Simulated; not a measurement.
**Worked example: self-consistent single point of MnSi (P2_13, 8 atoms in the cell) in the unnamed code**

Method of the run: PBE (plane waves, PAW; the unnamed code).

Input as run:

Input for a build of the unnamed code from before 0.2:
```yaml
# MnSi
crystal:
  lattice:
    - [4.372144, 0.000000, 0.000000]
    - [0.000000, 4.372144, 0.000000]
    - [0.000000, 0.000000, 4.372144]
  atoms:
    - { symbol: Mn, position: [0.363540, 0.136460, 0.863540], spin: 4.0 }
    - { symbol: Mn, position: [0.136460, 0.863540, 0.363540], spin: 4.0 }
    - { symbol: Mn, position: [0.863540, 0.363540, 0.136460], spin: 4.0 }
    - { symbol: Mn, position: [0.636460, 0.636460, 0.636460], spin: 4.0 }
    - { symbol: Si, position: [0.654220, 0.845780, 0.154220] }
    - { symbol: Si, position: [0.845780, 0.154220, 0.654220] }
    - { symbol: Si, position: [0.154220, 0.654220, 0.845780] }
    - { symbol: Si, position: [0.345780, 0.345780, 0.345780] }
basis:
  ecutwfc: 420.0
kpoints:
  mp_grid: { grid: [5, 5, 5] }
hamiltonian:
  xc: pbe
  pseudopotentials: { kind: paw }
magnetization:
  spin_polarized: true
scf:
  occupations: { method: fermi_dirac, width: 0.136 }
output:
  forces: true
  eigenvalues: true
  stress: true
```

Log, with long lists cut:

```
WARN dft: RAYON_NUM_THREADS=1 ignored (pool sized by the plan → 1); use --threads N
scf.n_bands auto-derived: 57 (N_el = 76.0; filled up to band 38; 56 by the electrons, moments and atoms)
Pseudopotentials: kind: paw
Pseudopotential: Mn, paw, valence charge 15
Pseudopotential: Si, paw, valence charge 4
Crystal: 8 atoms, lattice volume = 83.576 Å³
Basis set: ecut = 420 eV, 1647 PW (Γ), exchange–correlation on 60×60×60 points (8 copies of the dense FFT grid, shifted against one another)
Bands: 57, of which v1, the nominal top of the filled ones, is band 38 counted from 1 (37 counted from 0)
Symmetry: 12 space group operations
Space group: P213 (ITA 198), of the structure as read, at distance tolerance 4.4e-5 Å
Magnetic group: BNS 198.9 (UNI 1511), of the structure as read, at distance tolerance 4.4e-5 Å
k-points: 11 of 125 (time reversal used)
Initial density: superposition of atomic densities (chi_scale 0.1, normalization cell)
Starting moments: Σ|m| = 16 μB on 4 of 8 sites
Initial wavefunctions: pseudopotential atomic-orbital guess
Eigensolver: davidson
Functional: x = pbe(κ = 0.804, μ = 0.2195149727645171), c = pbe(β = 0.06672455060314922)
SCF iter   1: F=—  HF=-18147.640104 eV  |F-HF|=—  |Δ(HF+E_count)|=         —  Δρ=2.94e-1 (↑2.94e-1 ↓1.62e-1)  dr2=1.45e1  dr2_m=3.88e1  M=3.483 μB ∫|m|=4.274 μB  β_m=0.30  ethr=3.10e-3  ⟨swp⟩=7.3  Hψ=5155  notcnv=0  defer=1
Mixer restart at iter 1: flushing history
all-band conjugate gradients solve this SCF's bands
preconditioner: auto → Kerker (q_TF=auto, 2.685 Å⁻¹)
spin=Collinear: Kerker preconditioning applied to the charge; magnetization (m = ρ↑ − ρ↓) channel mixes plain (no charge-response kernel on spin).
SCF iter   2: F=—  HF=-18137.229148 eV  |F-HF|=—  |Δ(HF+E_count)|=    1.04e1  Δρ=1.49e-1 (↑1.49e-1 ↓1.34e-1)  dr2=1.05e0  dr2_m=1.50e1  M=4.217 μB ∫|m|=5.050 μB  β_m=0.49  ethr=3.10e-3  ⟨swp⟩=3.5  Hψ=2807  notcnv=0  defer=86
SCF iter   3: F=—  HF=-18140.921131 eV  |F-HF|=—  |Δ(HF+E_count)|=    3.69e0  Δρ=6.18e-2 (↑6.05e-2 ↓6.18e-2)  dr2=5.52e-1  dr2_m=2.78e0  M=3.695 μB ∫|m|=4.355 μB  β_m=0.65  ethr=1.38e-3  ⟨swp⟩=3.0  Hψ=2534  notcnv=0  defer=86
SCF iter   4: F=—  HF=-18141.969977 eV  |F-HF|=—  |Δ(HF+E_count)|=    1.05e0  Δρ=1.62e-2 (↑6.70e-3 ↓1.62e-2)  dr2=5.83e-1  dr2_m=3.38e-2  M=3.008 μB ∫|m|=3.480 μB  β_m=0.82  ethr=7.27e-4  ⟨swp⟩=2.5  Hψ=2209  notcnv=0  defer=106
SCF iter   5: F=—  HF=-18141.731895 eV  |F-HF|=—  |Δ(HF+E_count)|=   2.38e-1  Δρ=1.41e-2 (↑1.41e-2 ↓1.22e-2)  dr2=4.50e-1  dr2_m=4.36e-3  M=2.397 μB ∫|m|=2.697 μB  β_m=0.91  ethr=7.27e-4  ⟨swp⟩=2.2  Hψ=2054  notcnv=0  defer=106
SCF iter   6: F=—  HF=-18141.818648 eV  |F-HF|=—  |Δ(HF+E_count)|=   8.68e-2  Δρ=7.01e-3 (↑7.01e-3 ↓2.02e-3)  dr2=5.18e-2  dr2_m=5.59e-3  M=2.572 μB ∫|m|=2.900 μB  β_m=0.95  ethr=5.92e-4  ⟨swp⟩=2.3  Hψ=1830  notcnv=0  defer=103
SCF iter   7: F=—  HF=-18141.840060 eV  |F-HF|=—  |Δ(HF+E_count)|=   2.14e-2  Δρ=3.60e-3 (↑3.60e-3 ↓5.08e-4)  dr2=1.01e-2  dr2_m=2.50e-3  M=2.612 μB ∫|m|=2.941 μB  β_m=0.98  ethr=6.82e-5  ⟨swp⟩=2.0  Hψ=1784  notcnv=0  defer=103
SCF iter   8: F=—  HF=-18141.840221 eV  |F-HF|=—  |Δ(HF+E_count)|=   1.61e-4  Δρ=6.79e-4 (↑6.79e-4 ↓5.32e-4)  dr2=1.76e-5  dr2_m=2.80e-4  M=2.619 μB ∫|m|=2.945 μB  β_m=0.99  ethr=1.33e-5  ⟨swp⟩=2.0  Hψ=1550  notcnv=0  defer=103
SCF iter   9: F=—  HF=-18141.840205 eV  |F-HF|=—  |Δ(HF+E_count)|=   1.52e-5  Δρ=1.84e-4 (↑4.60e-5 ↓1.84e-4)  dr2=1.98e-5  dr2_m=8.93e-6  M=2.607 μB ∫|m|=2.928 μB  β_m=0.99  ethr=2.31e-8  ⟨swp⟩=2.6  Hψ=2203  notcnv=0  defer=103
SCF iter  10: F=—  HF=-18141.840233 eV  |F-HF|=—  |Δ(HF+E_count)|=   2.75e-5  Δρ=1.07e-5 (↑7.94e-6 ↓1.07e-5)  dr2=3.53e-8  dr2_m=4.43e-8  M=2.599 μB ∫|m|=2.919 μB  β_m=0.99  ethr=2.31e-8  ⟨swp⟩=1.5  Hψ=1486  notcnv=0  defer=103
SCF iter  11: F=—  HF=-18141.840233 eV  |F-HF|=—  |Δ(HF+E_count)|=   9.82e-9  Δρ=4.03e-6 (↑4.03e-6 ↓2.22e-6)  dr2=1.00e-8  dr2_m=4.05e-9  M=2.598 μB ∫|m|=2.918 μB  β_m=0.99  ethr=4.64e-11  ⟨swp⟩=2.0  Hψ=2126  notcnv=0  defer=103
SCF iter  12: F=-18141.840233 eV  HF=-18141.840233 eV  |F-HF|=5.13e-10  |Δ(HF+E_count)|=   1.18e-9  Δρ=6.14e-7 (↑3.47e-7 ↓6.14e-7)  dr2=6.15e-10  dr2_m=2.95e-11  M=2.598 μB ∫|m|=2.918 μB  ethr=1.32e-11  ⟨swp⟩=7.5  Hψ=4888  notcnv=0
SCF 1 converged in 12 iterations: F = -18141.840233 eV  dr2 = 6.15e-10
SCF converged after 12 iterations
Magnetization: 2.5982 μB (39.2991 up, 36.7009 down)
Absolute magnetization: 2.9187 μB (∫|ρ↑−ρ↓|, with the PAW one-centre terms)
Spin contamination: 0.0325 ħ² per cell (⟨S²⟩ above its minimum at these occupations)
Per-site moments (μB) at R_I (Å): [(0.636521298637851, 0.9080174382317929), (0.6365212986378515, 0.9080174382317929), (0.6365212986378511, 0.9080174382317929), (0.6365212986378509, 0.9080174382317929), (-0.01879764840879835, 0.9080174382317929), [...]
Free energy (F): -18141.840233 eV
Harris-Foulkes:  -18141.840233 eV  (|F-HF|=5.13e-10)
Internal energy: -18141.456073 eV  (E = F + TS)
E sigma→0 (E₀):  -18141.648153 eV
Entropy (-TS):   -0.384160 eV (-48.020 meV/atom)
Fermi energy:    17.952580 eV
--- Per-component energies (eV) ---
  E_band       = -584.212791
  E_kinetic    = 1444.286407
  E_local      = -8165.073931  (includes V_loc(G=0)·N_el)
  E_nonlocal   = 1051.767494
  E_hartree    = 3541.988357
  E_xc         = -701.697073
  E_vxc        = -804.455371  (∫ρ·V_xc dr)
  E_paw        = -7244.589478  (= ΣΔE_a)
  E_vpaw       = -1194.716752  (= ΣTr[D̂ρ^β])
  E_aug_tail   = -0.000017  (compensation charges beyond the density's cutoff)
  E_ewald      = -8068.137832
  E_smearing   = -0.384160  (= −TS)
  E_closure    = 0.000000  (closes the sum)
  Σ components = -18141.840233   (vs F -18141.840233, Δ=0.00e0)
--- Forces (eV/Å), atoms counted from 1 ---
  atom   1  Mn    -0.26463544     0.26463544    -0.26463544
  atom   2  Mn     0.26463544    -0.26463544    -0.26463544
  atom   3  Mn    -0.26463544    -0.26463544     0.26463544
  atom   4  Mn     0.26463544     0.26463544     0.26463544
  atom   5  Si    -0.00096101     0.00096101    -0.00096101
  atom   6  Si     0.00096101    -0.00096101    -0.00096101
  atom   7  Si    -0.00096101    -0.00096101     0.00096101
  atom   8  Si     0.00096101     0.00096101     0.00096101
  max |Σ_I F_I| component: 1.48e-16 eV/Å
--- Stress (GPa, compression-positive) ---
       25.043798       0.000000      -0.000000
        0.000000      25.043798       0.000000
       -0.000000       0.000000      25.043798
  P = ⅓ Tr σ = 25.0438 GPa (250.438 kbar)
  The stress holds the Pulay correction. Without it, at fixed plane waves, as pw.x and ABINIT print it: P = 24.9922 GPa
--- Band table (eV; the first three rows and the last of 22) ---
  k-point 0 ↑: bands = ["-61.3278", "-61.2860", "-61.2860", "-61.2860", "-30.2148", "-30.2148", "-30.2148", "-30.1274", "-30.1274", "-30.1274", "-30.1068", "-30.1068", "-30.0240", "-30.0240", "-30.0240", "-29.9622", "4.3781", "9.7603", "9.7603", [...]
  k-point 1 ↑: bands = ["-61.3248", "-61.2943", "-61.2850", "-61.2816", "-30.2392", "-30.2246", "-30.1821", "-30.1478", "-30.1387", "-30.1027", "-30.0970", "-30.0968", "-30.0276", "-30.0257", "-30.0233", "-29.9702", "4.6909", "8.4987", "9.9172", [...]
  k-point 2 ↑: bands = ["-61.3165", "-61.3054", "-61.2828", "-61.2810", "-30.2481", "-30.2410", "-30.1640", "-30.1545", "-30.1363", "-30.1106", "-30.0804", "-30.0758", "-30.0312", "-30.0291", "-30.0146", "-29.9912", "5.5925", "6.9561", "10.3657", [...]
  k-point 10 ↓: bands = ["-60.5684", "-60.5660", "-60.5569", "-60.5552", "-29.5485", "-29.5427", "-29.5215", "-29.5132", "-29.4099", "-29.4002", "-29.3681", "-29.3567", "-29.2630", "-29.2578", "-29.2470", "-29.2431", "7.6604", "8.2403", "8.8576", [...]
```

The run converged in 12 iterations.

The starting cell comes from a database of computed structures (which also holds hypothetical and non-ambient phases and stackings), without a prior relaxation at this level. Its lattice was rescaled by a random factor within 2.5 % of one. The moments shrank to a small part of their start, a low-spin state that need not be the lowest. With a pressure of about 25 GPa the cell is away from its equilibrium volume at this level. The unnamed code's pressure includes its estimate of the finite-basis (Pulay) stress.
